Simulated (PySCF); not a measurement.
C4H11O2Si, doublet, geometry from GFN2-xTB; HF/6-31G in PySCF.

The PySCF input:
```python
from pyscf import gto, scf

mol = gto.Mole()
mol.atom = '''
    C    -1.922225    2.105258    0.527756
    O    -0.888926    1.284827    0.314976
    Si   -0.719509   -0.154730   -0.453252
    C    -1.819656   -1.512008    0.272360
    O     0.788049   -0.644434   -0.165722
    C     2.003887    0.026646   -0.372339
    C     3.128208   -0.745431    0.300347
    H    -1.733229    2.953137    1.156157
    H    -2.916279    1.802528    0.260255
    H    -0.978354    0.073643   -1.880230
    H    -2.865070   -1.227414    0.203677
    H    -1.593960   -1.694697    1.319164
    H    -1.698957   -2.449027   -0.259099
    H     1.937069    1.040279    0.037277
    H     2.187500    0.105424   -1.450681
    H     3.184548   -1.750001   -0.110422
    H     4.075823   -0.238947    0.138649
    H     2.939772   -0.818646    1.368001
'''
mol.basis = '6-31g'
mol.charge = 0
mol.spin = 1
mol.verbose = 4
mol.build()

mf = scf.UHF(mol)
mf.kernel()
```

What does PySCF print? Leave out banner, timings and long lists.


```
PySCF version 2.14.0

[INPUT] verbose = 4
[INPUT] num. atoms = 18
[INPUT] num. electrons = 65
[INPUT] charge = 0
[INPUT] spin (= nelec alpha-beta = 2S) = 1
[INPUT] symmetry False subgroup None
[INPUT] Mole.unit = angstrom
[INPUT] Symbol           X                Y                Z      unit          X                Y                Z       unit  Magmom
[INPUT]  1 C     -1.922225000000   2.105258000000   0.527756000000 AA   -3.632478799792   3.978361041550   0.997314300596 Bohr   0.0
[INPUT]  2 O     -0.888926000000   1.284827000000   0.314976000000 AA   -1.679826685005   2.427971147447   0.595218375811 Bohr   0.0
[INPUT]  3 Si    -0.719509000000  -0.154730000000  -0.453252000000 AA   -1.359674954160  -0.292397323254  -0.856522145411 Bohr   0.0
[INPUT]  4 C     -1.819656000000  -1.512008000000   0.272360000000 AA   -3.438651480922  -2.857281018151   0.514685807287 Bohr   0.0
[INPUT]  5 O      0.788049000000  -0.644434000000  -0.165722000000 AA    1.489196782737  -1.217803765358  -0.313169192815 Bohr   0.0
[INPUT]  6 C      2.003887000000   0.026646000000  -0.372339000000 AA    3.786797614576   0.050353642315  -0.703618735494 Bohr   0.0
[INPUT]  7 C      3.128208000000  -0.745431000000   0.300347000000 AA    5.911456380673  -1.408660434761   0.567573572335 Bohr   0.0
[INPUT]  8 H     -1.733229000000   2.953137000000   1.156157000000 AA   -3.275328121154   5.580620138320   2.184820086999 Bohr   0.0
[INPUT]  9 H     -2.916279000000   1.802528000000   0.260255000000 AA   -5.510968612820   3.406284251860   0.491810672549 Bohr   0.0
[INPUT] 10 H     -0.978354000000   0.073643000000  -1.880230000000 AA   -1.848821112873   0.139165100991  -3.553119751191 Bohr   0.0
[INPUT] 11 H     -2.865070000000  -1.227414000000   0.203677000000 AA   -5.414197627708  -2.319476301457   0.384893747873 Bohr   0.0
[INPUT] 12 H     -1.593960000000  -1.694697000000   1.319164000000 AA   -3.012147853512  -3.202513194122   2.492858673386 Bohr   0.0
[INPUT] 13 H     -1.698957000000  -2.449027000000  -0.259099000000 AA   -3.210563427413  -4.627990301665  -0.489626149149 Bohr   0.0
[INPUT] 14 H      1.937069000000   1.040279000000   0.037277000000 AA    3.660529894385   1.965842403136   0.070443320745 Bohr   0.0
[INPUT] 15 H      2.187500000000   0.105424000000  -1.450681000000 AA    4.133775897486   0.199222486956  -2.741389784110 Bohr   0.0
[INPUT] 16 H      3.184548000000  -1.750001000000  -0.110422000000 AA    6.017923550531  -3.307022607715  -0.208667338127 Bohr   0.0
[INPUT] 17 H      4.075823000000  -0.238947000000   0.138649000000 AA    7.702189202203  -0.451544388286   0.262008637445 Bohr   0.0
[INPUT] 18 H      2.939772000000  -0.818646000000   1.368001000000 AA    5.555363948665  -1.547016732971   2.585147228131 Bohr   0.0

nuclear repulsion = 396.132264491464
number of shells = 59
number of NR pGTOs = 222
number of NR cGTOs = 89
basis = 6-31g
ecp = {}

******** <class 'pyscf.scf.uhf.UHF'> ********
method = UHF
initial guess = minao
damping factor = 0
level_shift factor = 0
DIIS = <class 'pyscf.scf.diis.CDIIS'>
diis_start_cycle = 1
diis_space = 8
diis_damp = 0
SCF conv_tol = 1e-09
SCF conv_tol_grad = None
SCF max_cycles = 50
direct_scf = True
direct_scf_tol = 1e-13
number electrons alpha = 33  beta = 32
Set gradient conv threshold to 3.16228e-05
init E= -597.550693297849

cycle= 1 E= -596.251049975524  delta_E=  1.3  |g|= 0.451  |ddm|= 2.59
cycle= 2 E= -596.335408228171  delta_E= -0.0844  |g|= 0.252  |ddm|= 0.598
cycle= 3 E= -596.360450973727  delta_E= -0.025  |g|= 0.0488  |ddm|= 0.217
cycle= 4 E= -596.362298334635  delta_E= -0.00185  |g|= 0.0134  |ddm|= 0.0731
cycle= 5 E= -596.36252583812  delta_E= -0.000228  |g|= 0.00737  |ddm|= 0.0224
cycle= 6 E= -596.362626972378  delta_E= -0.000101  |g|= 0.00282  |ddm|= 0.0188
cycle= 7 E= -596.362641894748  delta_E= -1.49e-05  |g|= 0.000967  |ddm|= 0.0082
cycle= 8 E= -596.362643165927  delta_E= -1.27e-06  |g|= 0.000428  |ddm|= 0.0023
cycle= 9 E= -596.362643361227  delta_E= -1.95e-07  |g|= 0.000161  |ddm|= 0.000913
cycle= 10 E= -596.362643390965  delta_E= -2.97e-08  |g|= 6.68e-05  |ddm|= 0.000346
cycle= 11 E= -596.362643396972  delta_E= -6.01e-09  |g|= 2.58e-05  |ddm|= 0.000165
cycle= 12 E= -596.362643398125  delta_E= -1.15e-09  |g|= 9.62e-06  |ddm|= 7.79e-05
cycle= 13 E= -596.362643398257  delta_E= -1.32e-10  |g|= 4.5e-06  |ddm|= 2.28e-05
Extra cycle  E= -596.362643398271  delta_E= -1.46e-11  |g|= 2.87e-06  |ddm|= 6.55e-06
converged SCF energy = -596.362643398271  <S^2> = 0.76185867  2S+1 = 2.0118237
```
